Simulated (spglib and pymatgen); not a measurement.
```cif
data_Co2Ni2S4Sb4
_chemical_formula_sum 'Co2 Ni2 Sb4 S4'
_space_group_name_H-M_alt 'P21'
_space_group_IT_number 4
_space_group_name_Hall 'P 2yb'
_cell_length_a 5.87593
_cell_length_b 5.88471
_cell_length_c 5.88232
_cell_angle_alpha 90.000
_cell_angle_beta 90.154
_cell_angle_gamma 90.000
loop_
_atom_site_label
_atom_site_type_symbol
_atom_site_symmetry_multiplicity
_atom_site_Wyckoff_symbol
_atom_site_fract_x
_atom_site_fract_y
_atom_site_fract_z
_atom_site_occupancy
Co1 Co 2 a 0.48063 0.52046 0.22973 1
Ni1 Ni 2 a 0.02183 0.47893 0.72863 1
Sb1 Sb 2 a 0.86360 0.37027 0.11966 1
Sb2 Sb 2 a 0.37323 0.13410 0.38322 1
S1 S 2 a 0.12497 0.61846 0.36685 1
S2 S 2 a 0.61577 0.87778 0.12632 1
```

**Question.** Which lines does a powder of this crystal give with Cu Kα radiation (λ = 1.54184 Å)?

**Answer.** Simulated powder pattern, Cu Kα, λ = 1.54184 Å (kinematic, ideal powder, no thermal factors, no anomalous dispersion; the 30 strongest lines at most, above 1 %, up to 2θ = 90°):

```
2θ (°)  d (Å)  I/Imax (%)                hkl
------  -----  ----------  -----------------
21.36   4.160          15              (011)
21.37   4.158          15              (110)
21.40   4.152         8.3              (101)
26.22   3.398          11           (-1 1 1)
26.27   3.392          13              (111)
30.38   2.942         7.5              (020)
30.39   2.941         7.6              (002)
30.43   2.938         7.6              (200)
34.05   2.633          25           (-1 0 2)
34.07   2.631         100        (021)+(120)
34.11   2.629          46              (210)
34.13   2.627          21              (102)
34.15   2.626         9.2              (201)
37.42   2.403          18           (-1 1 2)
37.43   2.403          21           (-1 2 1)
37.44   2.402          16           (-2 1 1)
37.46   2.401          17              (121)
37.49   2.399          20              (112)
37.51   2.398          21              (211)
51.49   1.775          15           (-1 1 3)
51.50   1.774          15           (-1 3 1)
51.53   1.774          16              (131)
51.54   1.773          17           (-3 1 1)
51.57   1.772          16              (113)
51.62   1.771          14              (311)
53.96   1.699          12           (-2 2 2)
54.07   1.696          10              (222)
56.39   1.632         7.4              (023)
58.69   1.573          16  (-3 1 2)+(-1 2 3)
73.93   1.282          11        (421)+(214)
```

Structure: Materials Project mp-1226074, relaxed with DFT. Analysis: spglib and pymatgen, 0.01 Å.
